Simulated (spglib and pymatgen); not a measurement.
**NdSi₂Ru: one structure**

An unreduced description of a crystal follows.

```yaml
crystal:
  lattice:
    - [0.00000, 4.07567, 0.00000]
    - [4.48103, -4.07567, 0.00000]
    - [1.74353, -4.07567, -8.10489]
  atoms:
    - { symbol: Nd, position: [0.34120, 0.33729, 0.82202] }
    - { symbol: Nd, position: [0.06608, 0.15915, 0.22504] }
    - { symbol: Ru, position: [0.18492, 0.86722, 0.63581] }
    - { symbol: Ru, position: [0.22236, 0.62922, 0.41125] }
    - { symbol: Si, position: [0.00832, 0.71073, 0.11570] }
    - { symbol: Si, position: [0.39896, 0.78571, 0.93136] }
    - { symbol: Si, position: [0.77836, 0.08033, 0.51614] }
    - { symbol: Si, position: [0.62892, 0.41611, 0.53092] }
```

**Question.** Reduce this cell to its standard setting and name the space group.

**Answer.** Monoclinic, point group 2/m, Pearson symbol mP8; the primitive cell holds 8 atoms. Sites, in one of the equivalent choices of origin:

Space group P2₁/m (No. 11); a = 4.4810 Å, b = 4.0757 Å, c = 8.2903 Å, α = γ = 90.00°, β = 102.14°

```
atom  site  symmetry       x       y       z
----  ----  --------  ------  ------  ------
Nd      2e         m  0.5891  0.2500  0.2015
Si      2e         m  0.3321  0.2500  0.5074
Si      2e         m  0.0375  0.7500  0.0922
Ru      2e         m  0.1190  0.7500  0.3877
```

Structure: Materials Project mp-28665, relaxed with DFT. By spglib and pymatgen, symprec 0.01 Å.
